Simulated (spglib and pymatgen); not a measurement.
## NdTlZn structure problem

An unreduced description of a crystal follows.

```xyz
12
Lattice="-4.2560 2.7127 5.8277 7.6677 -3.8748 -2.7952 3.3697 7.3666 -0.9682" Properties=species:S:1:pos:R:3 pbc="T T T"
Nd     2.5272     0.5069     2.4227
Nd     2.5062     4.7713     0.4223
Nd     4.6552    -0.8494    -0.4912
Nd     0.3782     6.1276     3.3362
Tl     0.3190     2.9939     2.2020
Tl     7.9656     3.3835    -2.5936
Tl     4.7144     2.2843     0.6430
Tl     4.6934     6.5486    -1.3573
Zn     6.8424     0.9279    -2.2708
Zn     5.8376     4.7399     0.3203
Zn     2.5654     7.9050     1.5565
Zn     2.4469     1.6376    -0.7119
```

### Question
Determine the space group and list the independent atoms.

### Answer
Hexagonal, point group 6/mmm, Pearson symbol hP6; the primitive cell holds 6 atoms. Sites, in one of the equivalent choices of origin:

Space group P6₃/mmc (No. 194); a = 4.710 Å, b = 4.710 Å, c = 7.709 Å, α = 90.00°, β = 90.00°, γ = 120.00°

```csv
atom,site,symmetry,x,y,z
Nd,2a,-3m.,0.0000,0.0000,0.0000
Zn,2d,-6m2,0.6667,0.3333,0.2500
Tl,2c,-6m2,0.3333,0.6667,0.2500
```

The structure is the DFT-relaxed one (GGA, GGA+U or r2SCAN) of Materials Project entry mp-1018821. Worked out with spglib and pymatgen to 0.01 Å.
